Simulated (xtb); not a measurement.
HCl₅Si₂, charge +1, doublet, from a rough starting geometry (a state made from the parent by changing its charge; the spin is typed, not shown lowest); GFN2-xTB run with xtb.

The xtb input:
```
$ xtb mol.xyz --gfn 2 --chrg 1 --uhf 1 --opt vtight --json

# file mol.xyz
8

Cl     1.65576301    -1.92949661     0.81023516
Si     1.19647504    -0.19887055    -0.13866687
Cl     2.13627258     1.30729324     0.75897243
Si    -1.15004961     0.18794369    -0.05094863
Cl    -1.90230299     0.27582902     1.84189131
Cl    -1.59805539     1.91982850    -0.92771890
Cl    -2.15203039    -1.30131795    -0.91240058
H      1.68182222    -0.32054151    -1.48946627
```

It wrote (shortened):

```
   ID    Z sym.   atoms
    1   17 Cl     1, 3, 5-7
    2   14 Si     2, 4
    3    1 H      8

           -------------------------------------------------
          |                Calculation Setup                |
           -------------------------------------------------

           -------------------------------------------------
          |                 G F N 2 - x T B                 |
           -------------------------------------------------

          ...................................................
          :                      SETUP                      :
          :.................................................:
          :  # basis functions                  71          :
          :  # atomic orbitals                  64          :
          :  # shells                           22          :
          :  # electrons                        43          :
          :  max. iterations                   250          :
          :  Hamiltonian                  GFN2-xTB          :
          :  restarted?                      false          :
          :  GBSA solvation                  false          :
          :  PC potential                    false          :
          :  electronic temp.          300.0000000     K    :
          :  accuracy                    1.0000000          :
          :  -> integral cutoff          0.2500000E+02      :
          :  -> integral neglect         0.1000000E-07      :
          :  -> SCF convergence          0.1000000E-05 Eh   :
          :  -> wf. convergence          0.1000000E-03 e    :
          :  Broyden damping             0.4000000          :
          :  net charge                          1          :
          :  unpaired electrons                  1          :
          ...................................................

 iter      E             dE          RMSdq      gap      omega  full diag
   1    -26.3683994 -0.263684E+02  0.801E+00    4.70       0.0  T
   2    -26.4395225 -0.711231E-01  0.658E+00    3.96       1.0  T
   3    -26.4781670 -0.386445E-01  0.364E+00    4.45       1.0  T
   4    -26.4569490  0.212181E-01  0.272E+00    4.19       1.0  T
   5    -26.4891391 -0.321901E-01  0.144E+00    4.31       1.0  T
   6    -26.4884375  0.701583E-03  0.101E+00    4.46       1.0  T
   7    -26.4943911 -0.595359E-02  0.185E-01    4.39       1.0  T
   8    -26.4943545  0.365527E-04  0.176E-01    4.39       1.0  T
   9    -26.4944531 -0.985749E-04  0.760E-02    4.38       1.0  T
  10    -26.4944603 -0.716929E-05  0.618E-02    4.38       1.0  T
  11    -26.4944787 -0.184725E-04  0.331E-02    4.38       1.1  T
  12    -26.4944846 -0.586699E-05  0.137E-02    4.38       2.6  T
  13    -26.4944844  0.238536E-06  0.144E-02    4.38       2.5  T
  14    -26.4944857 -0.132553E-05  0.358E-03    4.38       9.9  T
  15    -26.4944857 -0.427720E-07  0.126E-03    4.38      28.0  T
  16    -26.4944857  0.838286E-08  0.146E-03    4.38      24.3  T
  17    -26.4944857 -0.898801E-08  0.807E-04    4.38      43.8  T
  18    -26.4944857 -0.398415E-08  0.169E-04    4.38     209.5  T

   *** convergence criteria satisfied after 18 iterations ***

         :::::::::::::::::::::::::::::::::::::::::::::::::::::
         ::                     SUMMARY                     ::
         :::::::::::::::::::::::::::::::::::::::::::::::::::::
         :: total energy             -26.441320181432 Eh    ::
         :: gradient norm              0.059059856133 Eh/a0 ::
         :: HOMO-LUMO gap              4.383031416705 eV    ::
         ::.................................................::
         :: SCC energy               -26.494451526427 Eh    ::
         :: -> isotropic ES            0.127206935244 Eh    ::
         :: -> anisotropic ES         -0.011851222393 Eh    ::
         :: -> anisotropic XC         -0.012738232204 Eh    ::
         :: -> dispersion             -0.011728889328 Eh    ::
         :: repulsion energy           0.053131344995 Eh    ::
[...]
 * total energy  :   -26.4568708 Eh     change       -0.1555066E-01 Eh
 * total energy  :   -26.4584898 Eh     change       -0.1618968E-02 Eh
 * total energy  :   -26.4590263 Eh     change       -0.5365051E-03 Eh
 * total energy  :   -26.4594210 Eh     change       -0.3946970E-03 Eh
 * total energy  :   -26.4594896 Eh     change       -0.6863562E-04 Eh
 * total energy  :   -26.4595069 Eh     change       -0.1727679E-04 Eh
 * total energy  :   -26.4595144 Eh     change       -0.7478977E-05 Eh
 * total energy  :   -26.4595161 Eh     change       -0.1673428E-05 Eh
 * total energy  :   -26.4595167 Eh     change       -0.6549255E-06 Eh
 * total energy  :   -26.4595170 Eh     change       -0.2823965E-06 Eh
 * total energy  :   -26.4595171 Eh     change       -0.1036744E-06 Eh
 * total energy  :   -26.4595172 Eh     change       -0.5480578E-07 Eh
   *** GEOMETRY OPTIMIZATION CONVERGED AFTER 13 ITERATIONS ***
         :: total energy             -26.459517169630 Eh    ::
[...]
        18        2.0000           -0.6107194             -16.6185
        19        2.0000           -0.6106535             -16.6167
        20        2.0000           -0.6081206             -16.5478
        21        2.0000           -0.6045139             -16.4497
        22        1.0000           -0.5255656             -14.3014 (HOMO)
        23                         -0.3963220             -10.7845 (LUMO)
        24                         -0.3682526             -10.0207
        25                         -0.3592918              -9.7768
        26                         -0.3443658              -9.3707
        27                         -0.3251375              -8.8474
        28                         -0.3181045              -8.6561
        29                         -0.2664508              -7.2505
        30                         -0.2409964              -6.5578
        31                         -0.2243448              -6.1047
        32                         -0.1942154              -5.2849
        33                         -0.1927352              -5.2446
       ...                                ...                  ...
        64                          0.7179954              19.5376
      -------------------------------------------------------------
                  HL-Gap            0.1292437 Eh            3.5169 eV
             Fermi-level           -0.5129918 Eh          -13.9592 eV

     #   Z          covCN         q      C6AA      α(0)
     1  17 Cl       0.807     0.002    99.024    15.223
     2  14 Si       3.067     0.467   163.100    27.659
     3  17 Cl       0.807     0.002    99.022    15.223
     4  14 Si       2.950     0.474   171.824    28.673
     5  17 Cl       0.809    -0.005    99.251    15.240
     6  17 Cl       0.809    -0.002    99.170    15.234
     7  17 Cl       0.809    -0.002    99.167    15.234
     8   1 H        0.921     0.064     2.158     2.297

 Mol. C6AA /au·bohr⁶  :       5821.410468
 Mol. C8AA /au·bohr⁸  :     290719.131807
 Mol. α(0) /au        :        134.782763

Wiberg/Mayer (AO) data.
largest (>0.10) Wiberg bond orders for each atom

 ---------------------------------------------------------------------------
     #   Z sym  total        # sym  WBO       # sym  WBO       # sym  WBO
 ---------------------------------------------------------------------------
     1  17 Cl   1.561 --     2 Si   1.392
     2  14 Si   4.062 --     3 Cl   1.392     1 Cl   1.392     8 H    0.845
                             4 Si   0.349
     3  17 Cl   1.561 --     2 Si   1.392
     4  14 Si   4.324 --     7 Cl   1.308     6 Cl   1.308     5 Cl   1.305
                             2 Si   0.349
     5  17 Cl   1.522 --     4 Si   1.305
     6  17 Cl   1.525 --     4 Si   1.308
     7  17 Cl   1.525 --     4 Si   1.308
     8   1 H    0.994 --     2 Si   0.845
 ---------------------------------------------------------------------------

Topologies differ in total number of bonds
Writing topology from bond orders to xtbtopo.mol

molecular dipole:
                 x           y           z       tot (Debye)
 q only:        0.220      -0.059      -0.300
   full:       -0.022      -0.015       0.016       0.078
molecular quadrupole (traceless):
                xx          xy          yy          xz          yz          zz
 q only:        6.298      -1.647      -3.371      -0.901       0.170      -2.927
  q+dip:        7.382      -1.764      -3.199       0.660      -0.122      -4.184
   full:       10.085      -2.406      -4.293       0.479      -0.101      -5.791

optimized geometry written to: xtbopt.xyz

           -------------------------------------------------
          | TOTAL ENERGY              -26.459517169630 Eh   |
          | GRADIENT NORM               0.000030829084 Eh/α |
          | HOMO-LUMO GAP               3.516898762683 eV   |
           -------------------------------------------------

normal termination of xtb
```
